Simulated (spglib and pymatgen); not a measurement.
Simulated powder pattern, Cu Kα1, λ = 1.54056 Å (kinematic, ideal powder, no thermal factors, no anomalous dispersion; the 14 strongest lines at most, above 1 %, up to 2θ = 90°):

| 2θ (°) | I/Imax (%) |
|---|---|
| 18.70 | 22 |
| 28.41 | 100 |
| 32.68 | 59 |
| 43.84 | 35 |
| 47.42 | 14 |
| 55.17 | 14 |
| 55.74 | 30 |
| 58.33 | 11 |
| 58.78 | 7.5 |
| 68.49 | 7.2 |
| 68.90 | 8.6 |
| 70.22 | 6.8 |
| 75.74 | 12 |
| 88.75 | 7.7 |

Q: To which candidate does the pattern belong?
A) Sr(MgSb)2, P-3m1 (No. 164), a = b = 4.7285 Å, c = 7.8488 Å, α = β = 90.00°, γ = 120.00°
B) SrMgF4, Cmc2₁ (No. 36), a = 3.9936 Å, b = 14.6054 Å, c = 5.6875 Å, α = β = γ = 90.00°
C) Sr2H6Os, Fm-3m (No. 225), a = b = c = 7.6246 Å, α = β = γ = 90.00°
D) Sr2MgH6, P-3m1 (No. 164), a = b = 5.4754 Å, c = 4.1885 Å, α = β = 90.00°, γ = 120.00°

A: D, Sr2MgH6, P-3m1 (No. 164), a = b = 5.4754 Å, c = 4.1885 Å, α = β = 90.00°, γ = 120.00°

Other candidates: Sr(MgSb)2, DFT-relaxed, Materials Project mp-9566; SrMgF4, DFT-relaxed, Materials Project mp-1095258; Sr2H6Os, DFT-relaxed, Materials Project mp-1078677.

Coordinates from mp-644225 of the Materials Project (computed, not measured). Analysis: spglib and pymatgen, 0.01 Å.
